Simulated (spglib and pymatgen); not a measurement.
Simulated powder pattern, Cu Kα, λ = 1.54184 Å (kinematic, ideal powder, no thermal factors, no anomalous dispersion; the 14 strongest lines at most, above 1 %, up to 2θ = 90°):

```
2θ (°)  I/Imax (%)
------  ----------
25.65          100
33.65           19
34.96           23
36.29           31
36.52           32
50.32           16
50.50           16
52.70           22
53.45           19
53.79           20
55.51           17
61.02           18
63.35           12
63.52          7.3
```

### Question
To which candidate does the pattern belong?
A. BN, F-43m (No. 216), a = b = c = 3.6260 Å, α = β = γ = 90.00°
B. MnB4, P2₁/c (No. 14), a = 5.4217 Å, b = 5.3266 Å, c = 5.4550 Å, α = γ = 90.00°, β = 114.82°
C. Mn3Ge, Pm-3m (No. 221), a = b = c = 3.6515 Å, α = β = γ = 90.00°
D. MnO2, P2/m (No. 10), a = 9.2825 Å, b = 2.8559 Å, c = 9.3744 Å, α = γ = 90.00°, β = 91.87°

### Answer
B, MnB4, P2₁/c (No. 14), a = 5.4217 Å, b = 5.3266 Å, c = 5.4550 Å, α = γ = 90.00°, β = 114.82°

Other candidates: Mn3Ge, DFT-relaxed, Materials Project mp-20139; MnO2, DFT-relaxed, Materials Project mp-796336; BN, DFT-relaxed, Materials Project mp-1639.

The structure is the DFT-relaxed one (GGA, GGA+U or r2SCAN) of Materials Project entry mp-1106184. Analysis: spglib and pymatgen, 0.01 Å.
